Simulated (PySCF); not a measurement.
Gas-phase reaction: GeF2 + GeI4 = 2 GeI2 + 2 F

Method: PySCF energies plus ideal-gas RRHO corrections (1 bar). † marks an energy on the PBE0/def2-TZVP geometry and frequencies; other levels use their own. MP2 freezes the core. Open shells (unrestricted): F (multiplicity 2); the rest are closed-shell singlets. Spin-orbit splitting is ignored; it lowers the true energy and changes the entropy of F. I: scalar-relativistic def2 core potential, no spin-orbit coupling. Ge: all electrons, no relativistic terms. MP2 isn't extrapolated to the basis-set limit.

```json
[
 {"level": "BLYP/def2-TZVP†", "ΔH°(298 K), kJ": "810"},
 {"level": "HF/def2-TZVP†", "ΔH°(298 K), kJ": "[?]"},
 {"level": "M06-2X/def2-TZVP†", "ΔH°(298 K), kJ": "880"},
 {"level": "MP2/def2-TZVPP†", "ΔH°(298 K), kJ": "942"},
 {"level": "PBE/def2-SVP", "ΔH°(298 K), kJ": "855"},
 {"level": "PBE/def2-TZVP†", "ΔH°(298 K), kJ": "[?]"},
 {"level": "PBE0/def2-QZVP†", "ΔH°(298 K), kJ": "[?]"},
 {"level": "LDA/def2-TZVP†", "ΔH°(298 K), kJ": "1021"},
 {"level": "ωB97X-V/def2-TZVP†", "ΔH°(298 K), kJ": "[?]"}
]
```

### Question
Some entries are withheld; supply them.

### Answer

- HF/def2-TZVP†, ΔH°(298 K), kJ: 592
- PBE/def2-TZVP†, ΔH°(298 K), kJ: 858
- PBE0/def2-QZVP†, ΔH°(298 K), kJ: 834
- ωB97X-V/def2-TZVP†, ΔH°(298 K), kJ: 889
